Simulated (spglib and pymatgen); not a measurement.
```cif
data_Ba12Ir8Nd4O36
_chemical_formula_sum 'Ba12 Nd4 Ir8 O36'
_space_group_name_H-M_alt 'C2/c'
_space_group_IT_number 15
_space_group_name_Hall '-C 2yc'
_cell_length_a 6.00414
_cell_length_b 10.36852
_cell_length_c 15.05152
_cell_angle_alpha 90.000
_cell_angle_beta 91.603
_cell_angle_gamma 90.000
loop_
_atom_site_label
_atom_site_type_symbol
_atom_site_symmetry_multiplicity
_atom_site_Wyckoff_symbol
_atom_site_fract_x
_atom_site_fract_y
_atom_site_fract_z
_atom_site_occupancy
Ba1 Ba 4 e 0.00000 0.00330 0.75000 1
Ba2 Ba 8 f 0.00660 0.33440 0.09950 1
Nd1 Nd 4 a 0.00000 0.00000 0.00000 1
Ir1 Ir 8 f 0.01400 0.66660 0.16630 1
O1 O 8 f 0.02810 0.17590 0.59270 1
O2 O 8 f 0.23870 0.09040 0.40020 1
O3 O 4 e 0.00000 0.50830 0.25000 1
O4 O 8 f 0.29790 0.09210 0.07890 1
O5 O 8 f 0.26420 0.24350 0.24070 1
```

Which lines does a powder of this crystal give with Ag Kα radiation (λ = 0.560885 Å)?

Simulated powder pattern, Ag Kα, λ = 0.560885 Å (kinematic, ideal powder, no thermal factors, no anomalous dispersion; the 30 strongest lines at most, above 1 %, up to 2θ = 30°):

| 2θ (°) | d (Å) | I/Imax (%) | hkl |
|---|---|---|---|
| 6.50 | 4.947 | 12 | (-1 1 1) |
| 6.56 | 4.901 | 12 | (021) |
| 6.60 | 4.874 | 14 | (111) |
| 8.92 | 3.605 | 6.8 | (023) |
| 9.02 | 3.565 | 9.2 | (113) |
| 10.44 | 3.082 | 32 | (-1 1 4) |
| 10.57 | 3.044 | 29 | (024) |
| 10.68 | 3.012 | 25 | (114) |
| 10.72 | 3.001 | 50 | (200) |
| 10.75 | 2.995 | 100 | (130) |
| 12.24 | 2.632 | 7.5 | (-1 1 5) |
| 12.37 | 2.602 | 7.4 | (025) |
| 14.11 | 2.284 | 7.5 | (223) |
| 14.91 | 2.162 | 18 | (-2 2 4) |
| 15.10 | 2.134 | 17 | (044) |
| 15.25 | 2.113 | 15 | (224) |
| 16.09 | 2.003 | 8.8 | (-1 1 7) |
| 16.20 | 1.990 | 6.9 | (-2 2 5) |
| 16.24 | 1.985 | 11 | (027) |
| 16.37 | 1.969 | 11 | (117) |
| 18.33 | 1.761 | 7.7 | (-3 1 4) |
| 18.42 | 1.753 | 7.5 | (-2 4 4) |
| 18.64 | 1.731 | 29 | (330)+(154) |
| 18.68 | 1.728 | 12 | (060) |
| 19.27 | 1.676 | 6.9 | (-2 2 7) |
| 19.52 | 1.655 | 7.8 | (047) |
| 19.73 | 1.637 | 9.7 | (227) |
| 21.54 | 1.500 | 10.0 | (400) |
| 21.59 | 1.498 | 21 | (260) |
| 28.70 | 1.131 | 8.4 | (190)+(-2 4 11) |

Structure: Materials Project mp-1214535, relaxed with DFT. By spglib and pymatgen, symprec 0.01 Å.
